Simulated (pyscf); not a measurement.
O=Nb(OH)(OH)–OH + ammonia (NH₃) → H₂N–Nb(=O)(OH)–OH + water (H₂O) (four-centre exchange; singlet surface; Nb–O, H–N broken, N–Nb, H–O formed). PySCF, gas phase, ωB97X-D3(BJ)/def2-SVP geometries. Energies in kcal/mol from the separated reactants.

| level | barrier | reaction energy |
|---|---|---|
| ωB97X-D3(BJ)/def2-TZVP | 10.0 | +11.5 |
| r²SCAN/def2-TZVP | 9.7 | +12.7 |
| PBE0-D3(BJ)/def2-TZVP | 9.7 | +11.4 |
| M06-2X/def2-TZVP | 8.9 | +10.6 |
| ωB97M-D3(BJ)/def2-TZVP | 11.9 | +11.9 |
| HF/def2-TZVP | 25.2 | +13.0 |

On the reactant side the descent ends in an adduct with a N–Nb contact, 16.3 kcal/mol under the separated species and 26.3 kcal/mol under the saddle at ωB97X-D3(BJ)/def2-TZVP. On the product side the descent ends in an adduct with a Nb–O contact, 8.5 kcal/mol under the separated species and 6.9 kcal/mol under the saddle at ωB97X-D3(BJ)/def2-TZVP. At ωB97X-D3(BJ)/def2-TZVP, r²SCAN, PBE0-D3(BJ), M06-2X the saddle lies under the separated products, which points to a path from their complex (located at ωB97X-D3(BJ) alone), and parting the products costs more than the saddle. What is counted as formed (N–Nb) is already present as a longer contact in the reactant adduct; forming that adduct is a step of its own. What is counted as broken (Nb–O) persists as a longer contact in the product adduct; parting that adduct is a step of its own. This is the saddle that the search found; another between the same sides may lie lower. Elements past Kr carry the def2 core potentials, without spin-orbit coupling.
